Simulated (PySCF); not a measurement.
The same groups moved round the core (butadiene amino+boryl). All species are isolated molecules in the gas phase. One relaxed conformer stands for each flexible species; it need not be the lowest. Strings in code marks are SMILES.

Quantity: electronic energy of isomers of C4H8BN relative to `B/C=C(\N)C=C`, in kJ/mol.

A: `B/C=C/C(=C)N`
B: `BC(=C)/C=C\N`
C: `B/C=C/C=C\N`

Q: Order them by electronic energy of isomers of C4H8BN relative to `B/C=C(\N)C=C` (lowest first) at the level B3LYP-D3(BJ)/def2-TZVP // PBE0-D4/def2-TZVP (PySCF).

A: C (7.56 kJ/mol), A (24.07 kJ/mol), B (44.6 kJ/mol)
